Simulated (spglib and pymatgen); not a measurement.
PrSi: orthorhombic, a = 8.3571 Å, b = 3.9620 Å, c = 5.9904 Å, α = 90.00°, β = 90.00°, γ = 90.00°.

### Question
Give the spacings of the planes (013) and (1 0 -1) and the angle between them.

### Answer
d(013) = 1.783 Å, d(1 0 -1) = 4.869 Å, angle between normals 136.5°; both lie in the zone [-1 3 -1].

### Question
Compute d for (310) and (101) and their interplanar angle.

### Answer
d(310) = 2.279 Å, d(101) = 4.869 Å, angle between normals 61.5°; both lie in the zone [1 -3 -1].

### Question
Compute d for (3 2 -2) and (-2 0 3) and their interplanar angle.

### Answer
d(3 2 -2) = 1.421 Å, d(-2 0 3) = 1.802 Å, angle between normals 130.4°; both lie in the zone [6 -5 4].

Structure: Materials Project mp-9968, relaxed with DFT. By spglib and pymatgen, symprec 0.01 Å.
